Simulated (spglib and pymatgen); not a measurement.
Eu(Sb$_{3}$Os)$_{4}$: a form to analyse

Given:

```xyz
17
Lattice="-4.8295 4.8295 4.8295 4.8295 -4.8295 4.8295 4.8295 4.8295 -4.8295" Properties=species:S:1:pos:R:3 pbc="T T T"
Eu     0.0000     0.0000     0.0000
Sb     1.5151     3.2806     0.0000
Sb     3.3144     1.5489     4.8295
Sb     1.5151     6.3784     0.0000
Sb     3.3144    -1.5489     4.8295
Sb     0.0000     1.5151     3.2806
Sb     4.8295     3.3144     1.5489
Sb     0.0000     1.5151     6.3784
Sb     4.8295     3.3144    -1.5489
Sb     3.2806     0.0000     1.5151
Sb     1.5489     4.8295     3.3144
Sb     6.3784     0.0000     1.5151
Sb    -1.5489     4.8295     3.3144
Os     2.4148     2.4148     2.4148
Os     2.4148     2.4148    -2.4148
Os    -2.4148     2.4148     2.4148
Os     2.4148    -2.4148     2.4148
```

**Question.** Reduce this cell to its standard setting and name the space group.

**Answer.** Cubic, point group m-3, Pearson symbol cI34; the primitive cell holds 17 atoms. Sites, in one of the equivalent choices of origin:

Space group Im-3 (No. 204); a = b = c = 9.6590 Å, α = β = γ = 90.00°

```csv
atom,site,symmetry,x,y,z
Eu,2a,m-3.,0.0000,0.0000,0.0000
Sb,24g,m..,0.0000,0.1569,0.3396
Os,8c,.-3.,0.2500,0.2500,0.2500
```

The structure is the DFT-relaxed one (GGA, GGA+U or r2SCAN) of Materials Project entry mp-640956. By spglib and pymatgen, symprec 0.01 Å.
